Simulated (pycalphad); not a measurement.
All values are pycalphad results on the COST 507 light-alloy database (1999) (1 atm), not direct measurements. These are 1990s assessments: newer ones move some temperatures and phases. Diffusion is slow at the low end, where real alloys seldom reach equilibrium.

Al-0.92Ta (at.%): equilibrium cooling sequence

```tsv
T (K)	phases above	phases below
1432.8	LIQUID	AL3M_D022 + LIQUID
934.0	AL3M_D022 + LIQUID	AL3M_D022 + FCC_A1
```

Changes were sought between steps of 40 K, so a narrower field can be missed.

Database names, with the compositions (at.%) that they take in these runs: AL3M_D022: Al 75 Ta 25. FCC_A1 is fcc.
